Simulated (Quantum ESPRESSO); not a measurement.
## Band energies of Lu$_{2}$CCl$_{2}$ monolayer

```
CELL_PARAMETERS angstrom
      3.55770     0.00000     0.00000
     -1.77885     3.08106     0.00000
      0.00000     0.00000    21.00000
ATOMIC_POSITIONS crystal
  C  0.00000 0.00000 0.00000
  Cl 0.33333 0.66667 0.85745
  Cl 0.66667 0.33333 0.14255
  Lu 0.33333 0.66667 0.06107
  Lu 0.66667 0.33333 0.93893
```

PBEsol (pw.x of Quantum ESPRESSO, ONCV potentials, without SOC); path ΓMKΓ; energies in eV from the valence-band maximum.

```csv
k (1/Å),point,band 30,band 31,band 32,band 33,band 34,band 35,band 36,band 37
0.00,Γ,-2.59,-2.59,-1.11,0.00,0.00,3.21,3.21,3.48
0.20,,-2.80,-2.63,-1.05,-0.32,-0.06,2.80,3.43,3.58
0.41,,-2.87,-2.73,-0.97,-0.86,-0.14,2.08,3.81,4.04
0.61,,-2.92,-2.84,-1.29,-0.86,-0.16,1.41,4.15,4.72
0.82,,-3.03,-2.91,-1.65,-0.68,-0.15,0.97,4.44,4.94
1.02,M,-3.10,-2.92,-1.84,-0.57,-0.13,0.81,4.40,5.63
1.22,,-3.09,-3.04,-1.80,-0.58,-0.55,1.42,4.72,5.12
1.41,,-3.17,-3.15,-1.69,-1.11,-0.50,2.49,4.40,4.90
1.61,K,-3.17,-3.17,-1.48,-1.48,-0.47,3.60,3.98,3.98
1.76,,-3.18,-3.17,-1.62,-1.24,-0.50,3.30,3.37,5.03
1.90,,-3.14,-3.13,-1.60,-0.98,-0.60,2.87,3.07,5.43
2.05,,-3.06,-3.02,-1.44,-0.78,-0.68,2.53,2.97,5.17
2.20,,-2.95,-2.88,-1.20,-0.87,-0.48,2.37,2.99,4.98
2.34,,-2.87,-2.76,-0.95,-0.90,-0.30,2.42,3.09,4.54
2.49,,-2.83,-2.67,-1.01,-0.55,-0.14,2.66,3.22,3.95
2.64,,-2.71,-2.61,-1.07,-0.18,-0.04,2.99,3.28,3.56
2.79,Γ,-2.59,-2.59,-1.11,0.00,0.00,3.21,3.21,3.48
```

The PBEsol gap is indirect, 0.81 eV, from Γ to M; the smallest direct gap is 0.94 eV. The valence-band maximum lies 5.63 eV below the vacuum level.

The 4f states are in the valence at their DFT position.

Geometry relaxed with PBEsol.

This is a model layer cut from the bulk structure; whether it is stable on its own was not checked.
